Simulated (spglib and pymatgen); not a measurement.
Space group C2/c (No. 15); a = 15.4072 Å, b = 6.4446 Å, c = 7.1655 Å, α = γ = 90.00°, β = 96.97°

```json
[
 {"atom": "Tm", "site": "8f", "symmetry": "1", "x": "0.0907", "y": "0.1210", "z": "0.4192"},
 {"atom": "Tm", "site": "8f", "symmetry": "1", "x": "0.2784", "y": "0.0675", "z": "0.1813"},
 {"atom": "Tm", "site": "4e", "symmetry": "2", "x": "0.0000", "y": "0.5733", "z": "0.2500"},
 {"atom": "Ir", "site": "8f", "symmetry": "1", "x": "0.1091", "y": "0.2810", "z": "0.0732"}
]
```

Problem. List the strongest reflections for Mo Kα radiation (λ = 0.71073 Å).

Solution. Simulated powder pattern, Mo Kα, λ = 0.71073 Å (kinematic, ideal powder, no thermal factors, no anomalous dispersion; the 30 strongest lines at most, above 1 %, up to 2θ = 45°):

| 2θ (°) | I/Imax (%) | hkl |
|---|---|---|
| 9.15 | 80 | (111) |
| 13.10 | 51 | (-1 1 2) |
| 13.91 | 81 | (021) |
| 14.62 | 55 | (-3 1 2) |
| 14.65 | 55 | (-2 2 1) |
| 14.70 | 58 | (-4 0 2) |
| 14.78 | 100 | (510) |
| 15.15 | 63 | (221) |
| 15.26 | 31 | (-5 1 1) |
| 16.03 | 37 | (600) |
| 16.09 | 69 | (312) |
| 16.44 | 77 | (511) |
| 16.58 | 82 | (420) |
| 16.62 | 64 | (402) |
| 17.12 | 46 | (022) |
| 17.13 | 48 | (-4 2 1) |
| 17.51 | 26 | (-2 2 2) |
| 18.27 | 81 | (-1 1 3) |
| 18.57 | 52 | (-6 0 2) |
| 18.88 | 38 | (113) |
| 21.21 | 49 | (-3 3 1) |
| 21.74 | 37 | (331) |
| 23.76 | 43 | (-1 1 4) |
| 24.00 | 30 | (513) |
| 25.58 | 26 | (-6 2 3) |
| 26.14 | 26 | (041) |
| 26.22 | 24 | (821) |
| 26.87 | 23 | (10 0 0) |
| 28.65 | 23 | (822) |
| 30.92 | 26 | (-9 3 1) |

The structure is the DFT-relaxed one (GGA, GGA+U or r2SCAN) of Materials Project entry mp-1105081. Analysis: spglib and pymatgen, 0.01 Å.
